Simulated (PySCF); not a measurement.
Gas-phase reaction: 3 WCl₆ + 2 O₃ = 3 WO₂Cl₂ + 6 Cl₂

Energies from PySCF, thermal terms from the rigid-rotor harmonic-oscillator model, ideal gas at 1 bar. † marks an energy on the PBE0/def2-TZVP geometry and frequencies; other levels use their own. MP2 freezes the core. All species are closed-shell singlets. W: scalar-relativistic def2 core potential, no spin-orbit coupling. MP2 isn't extrapolated to the basis-set limit. Strong static correlation: O₃.

MP2/def2-SVP† gives ΔH°(298 K) = -648 kJ.

### Question
What do HF/def2-TZVP†, PBE/def2-SVP, ωB97M-V/def2-TZVP† give?

### Answer
HF/def2-TZVP†: -1187 kJ; PBE/def2-SVP: -358 kJ; ωB97M-V/def2-TZVP†: -766 kJ. For scale, ΔH°(298 K) is -648 kJ at this level, -766 kJ at ωB97M-V/def2-TZVP†, and runs from -1187 to 253 kJ over the 17 levels computed.
